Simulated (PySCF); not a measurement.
Gas-phase reaction: PbCl4 + F2 = PbF2 + 2 Cl2

Computed with PySCF (xtb for GFN2) and rigid-rotor harmonic-oscillator thermochemistry at 1 bar. Table values come from the NASA 1993 polynomials. The levels and the table disagree on Pb(II) against Pb(IV) halides; the missing spin-orbit coupling or old entries may matter. † marks an energy on the PBE0/def2-TZVP geometry and frequencies; other levels use their own. MP2 freezes the core. All species are closed-shell singlets. Pb: scalar-relativistic def2 core potential, no spin-orbit coupling. For this reaction the table lies outside the span of B3LYP, CCSD(T), M06-2X, MP2, PBE0, r2SCAN, ωB97M-V, ωB97X-V in their largest bases here; which side is off was not settled. MP2 isn't extrapolated to the basis-set limit; its ΔH°(298 K) is -87.9 kJ in def2-SVP and -169.9 kJ in def2-TZVPP. The harmonic model lacks anharmonicity and excited electronic states, which grow with temperature; levels with a mode under 35 cm⁻¹ are left out. Soft modes under 120 cm⁻¹ make the harmonic entropy rough for PbCl4. The table's entry may be an old estimate for PbCl4, PbF2 (not checked at source).

| level | ΔH°(298 K), kJ | minus table | ΔG°(2500 K), kJ |
|---|---|---|---|
| table | 117.3 | - | -230.2 |
| BLYP/def2-TZVP† | -204.5 | -321.8 | -545.4 |
| GFN2-xTB | -276.5 | -393.8 | -557.5 |
| HF/def2-TZVP† | -177.9 | -295.2 | -518.8 |
| M06-2X/def2-TZVP† | -186.4 | -303.7 | -527.3 |
| MP2/def2-TZVPP† | -169.9 | -287.2 | -510.8 |
| PBE/def2-SVP | -96.9 | -214.2 | -433.4 |
| r2SCAN/def2-TZVP† | -144.5 | -261.8 | -485.5 |
| LDA/def2-TZVP† | -149.3 | -266.6 | -490.2 |
